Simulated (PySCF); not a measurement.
Gas-phase reaction: 2 H₂BNH₂ → 2 BH₃ + N₂H₂

Energies from PySCF (xtb for GFN2), thermal terms from the rigid-rotor harmonic-oscillator model, ideal gas at 1 bar. † marks an energy on the PBE0/def2-TZVP geometry and frequencies; other levels use their own. MP2 and CCSD(T) freeze the core. 6-31G* has spherical d functions here. All species are closed-shell singlets. B3LYP is the form with VWN-RPA correlation. H₂BNH₂: computed as isolated molecules; such fragments, hydroxides, amides, oligomers or adducts are transient or little studied in the gas. MP2 isn't extrapolated to the basis-set limit; its ΔH°(298 K) is 585.0 kJ in def2-SVP and 584.1 kJ in def2-TZVPP. CCSD(T) isn't extrapolated to the basis-set limit; its ΔH°(298 K) is 559.8 kJ in def2-SVP and 559.0 kJ in def2-TZVPP. The harmonic model lacks anharmonicity and excited electronic states, which grow with temperature; levels with a mode under 35 cm⁻¹ are left out.

| level | ΔE electronic, kJ | ΔH°(298 K), kJ | ΔS°(298 K), J/K | ΔG°(1800 K), kJ |
|---|---|---|---|---|
| B3LYP/6-31G* | 568 | 538 | 138 | 296 |
| CCSD(T)/def2-SVP† | 592 | 560 | 138 | 316 |
| GFN2-xTB | 503 | 473 | 137 | 230 |
| M06-2X/def2-TZVP† | 610 | 578 | 138 | 334 |
| MP2/def2-SVP† | 617 | 585 | 138 | 341 |
| MP2/def2-TZVPP† | 616 | 584 | 138 | 340 |
| PBE/def2-TZVP† | 610 | 578 | 138 | 334 |
| PBE0/def2-TZVP | 619 | 587 | 138 | 343 |
| r2SCAN/def2-TZVP† | 620 | 588 | 138 | 344 |
| ωB97M-V/def2-TZVP† | 606 | 574 | 138 | 330 |
ΔH° is lowest at GFN2-xTB and highest at r2SCAN/def2-TZVP†. No reference value is set beside these.
